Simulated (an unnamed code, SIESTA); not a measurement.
LaIn (Cm, 2 atoms in the cell) computed with different codes at matched settings

Self-consistent single point.

```yaml
crystal:
  lattice:
    - [3.95408, 0.00000, 0.00000]
    - [0.00000, 3.95408, 0.00000]
    - [0.00000, 0.00000, 3.95408]
  atoms:
    - { symbol: La, position: [0.50280, 0.49724, 0.50460] }
    - { symbol: In, position: [0.99720, 0.00276, 0.99540] }
```

Shared settings, as the unnamed code writes them: kpoints.mp_grid.grid = 6 6 6; magnetization.spin_orbit = true; scf.occupations.method = fermi_dirac; scf.occupations.width = 0.1 eV. Potentials and cutoffs stand in the table.

| code | model | pressure (GPa) | largest force (eV/Å) | cutoff |
|---|---|---|---|---|
| SIESTA | GGA PBEsol with spin-orbit coupling, numerical atomic orbitals DZP, PseudoDojo PBEsol fully relativistic norm-conserving potentials (rewritten from UPF to PSML) | – | 0.105 | grid 400 Ry |
| unnamed code | PBEsol with spin-orbit coupling, default PAW files made with PBE | -2.18 | 0.098 | default |

Size of the force on each atom (eV/Å): Sizes of forces hide their directions.

```
code      La1    In2
------  -----  -----
SIESTA  0.103  0.105
unnamed  0.098  0.098
```

A dash marks a value that a program does not give, or that is left out as unsure.

The spread over the programs that give each value: largest force within 0.007 eV/Å.

SIESTA uses small atom-centred bases, whose incompleteness enters pressures, forces and empty levels differently from a plane-wave cutoff.

The starting cell comes from a database of computed structures (which also holds hypothetical and non-ambient phases and stackings), without a prior relaxation at this level. Its atoms were displaced at random from the sites of space group no. 221.

Keys are those of the unnamed code.
